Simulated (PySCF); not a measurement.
Gas-phase reaction: Al₂O + 4 Cl + AlH₂Cl = 2 AlHCl₂ + AlOCl

Computed with PySCF and rigid-rotor harmonic-oscillator thermochemistry at 1 bar. S°(298 K) at PBE0/def2-TZVP differs from the NASA 1993 table for Al₂O (+6 J/mol/K), AlOCl (+8 J/mol/K); whether the harmonic model or the table's entry is off was not settled. † marks an energy on the PBE0/def2-TZVP geometry and frequencies; other levels use their own. MP2 and CCSD(T) freeze the core. 6-31G* has spherical d functions here. Open shells (unrestricted): Cl (multiplicity 2, electronic degeneracy 6); the rest are closed-shell singlets. Spin-orbit splitting is ignored; it lowers the true energy and changes the entropy of Cl. AlH₂Cl, AlHCl₂: computed as isolated molecules; such fragments, hydroxides, amides, oligomers or adducts are transient or little studied in the gas. MP2 isn't extrapolated to the basis-set limit; its ΔH°(298 K) is -1142.6 kJ in def2-SVP and -1238.7 kJ in def2-TZVPP. CCSD(T) isn't extrapolated to the basis-set limit; its ΔH°(298 K) is -1054.0 kJ in def2-SVP and -1133.0 kJ in def2-TZVPP. The harmonic model lacks anharmonicity and excited electronic states, which grow with temperature; levels with a mode under 35 cm⁻¹ are left out. Soft modes under 120 cm⁻¹ make the harmonic entropy rough for Al₂O. Warning, large T1 diagnostic: Al₂O, AlOCl (CCSD(T)/def2-SVP†, CCSD(T)/def2-TZVPP†).

```
level                ΔE electronic, kJ  ΔH°(298 K), kJ  ΔS°(298 K), J/K  ΔG°(1800 K), kJ
-------------------  -----------------  --------------  ---------------  ---------------
CCSD(T)/def2-SVP†                -1060           -1054             -350             -414
CCSD(T)/def2-TZVPP†              -1139           -1133             -350             -493
HF/6-31G*                         -785            -779             -352             -133
MP2/def2-TZVPP†                  -1244           -1239             -350             -598
PBE0/def2-QZVP†                  -1179           -1173             -350             -533
r2SCAN/def2-TZVP†                -1236           -1230             -350             -590
LDA/def2-TZVP†                   -1365           -1359             -350             -719
ωB97M-V/def2-TZVP†               -1176           -1170             -350             -530
```
ΔH° is lowest at LDA/def2-TZVP† and highest at HF/6-31G*. No reference value is set beside these.
